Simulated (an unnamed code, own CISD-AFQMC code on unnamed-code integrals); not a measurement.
CH4Si, SMILES `C[SiH]` (charge 0, multiplicity 1).

Z-matrix (Å, degrees):
```
C
H 1 1.0898
H 1 1.0969 2 108.88
H 1 1.0970 2 108.84 3 114.65
Si 1 1.9014 2 113.58 4 122.56
H 5 1.5281 1 94.41 2 179.85
```
Charge 0, spin multiplicity 1.

Frozen-core correlation energies in cc-pVTZ at a geometry from B3LYP-D3(BJ)/def2-TZVP, on an HF energy of -329.09167 Ha (<S^2> = 0.00, restricted and unstable towards unrestricted orbitals). Wave-function levels are from the unnamed code, the walk from an own CISD-AFQMC code on the unnamed code integrals (time step 0.005/Ha, trial state from CCSD amplitudes, largest double 0.10).

```csv
level,correlation energy (mHa)
MP2,-286.1
CCSD,-321.9
CCSD(T),-333.6
```

What correlation energy does phaseless AFQMC give, and where does it lie among these levels?

-335.1 ± 0.4 mHa (one standard error). AFQMC minus each level: MP2 -49.0 mHa, CCSD -13.2 mHa, CCSD(T) -1.5 mHa.
